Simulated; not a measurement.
Species: SiBr$_{3}$, charge 0, multiplicity 2. It need not be the lowest isomer of its formula. 
Geometry from a B3LYP-D3(BJ)/def2-TZVP optimisation:
SMILES: Br[Si](Br)Br
```xyz
4

Si     0.0075    -0.0344     0.6428
Br    -1.2014    -1.7323    -0.1648
Br     2.1048    -0.1642    -0.1192
Br    -0.9064     1.9102     0.0268
```
Charge 0, spin multiplicity 2.

Parts of the frozen-core correlation energy in def2-SVP (hartree). Frozen orbitals: 47; correlated occupied orbitals by spin: 13 and 12; virtual: 54 and 55. Open shells are spin-unrestricted. Spin-orbit coupling is left out. Non-relativistic.

| term | value |
|---|---|
| reference (HF) | -8005.25155 |
| MP2 opposite-spin | [?] |
| MP2 same-spin | [?] |
| CCSD correlation | [?] |
| (T) | -0.01348 |
| T1 diagnostic | 0.013 |
| largest doubles amplitude | 0.029 |
| <S^2> of the reference | 0.757 |

Task: Fill in the missing entries.

Result: 
- MP2 opposite-spin, value: -0.30999
- MP2 same-spin, value: -0.11876
- CCSD correlation, value: -0.46336
